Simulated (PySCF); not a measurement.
Gas-phase reaction: 4 GeH3 + 2 HF ⇌ 3 GeH4 + GeH2F2

Computed with PySCF and rigid-rotor harmonic-oscillator thermochemistry at 1 bar. † marks an energy on the PBE0/def2-TZVP geometry and frequencies; other levels use their own. MP2 and CCSD(T) freeze the core. Open shells (unrestricted): GeH3 (multiplicity 2); the rest are closed-shell singlets. B3LYP is the form with VWN-RPA correlation. Ge: all electrons, no relativistic terms. GeH3, GeH2F2: computed as isolated molecules; such fragments, hydroxides, amides, oligomers or adducts are transient or little studied in the gas. MP2 isn't extrapolated to the basis-set limit. CCSD(T) isn't extrapolated to the basis-set limit.

```json
[
 {"level": "B3LYP/def2-TZVP†", "ΔH°(298 K), kJ": "?"},
 {"level": "CCSD(T)/def2-TZVPP†", "ΔH°(298 K), kJ": "?"},
 {"level": "M06-2X/def2-TZVP†", "ΔH°(298 K), kJ": "?"},
 {"level": "MP2/def2-SVP†", "ΔH°(298 K), kJ": "-665"},
 {"level": "PBE0/def2-TZVP", "ΔH°(298 K), kJ": "-641"},
 {"level": "LDA/def2-TZVP†", "ΔH°(298 K), kJ": "-727"}
]
```

Problem. Fill in the missing entries.

Solution. 
- B3LYP/def2-TZVP†, ΔH°(298 K), kJ: -648
- CCSD(T)/def2-TZVPP†, ΔH°(298 K), kJ: -661
- M06-2X/def2-TZVP†, ΔH°(298 K), kJ: -642
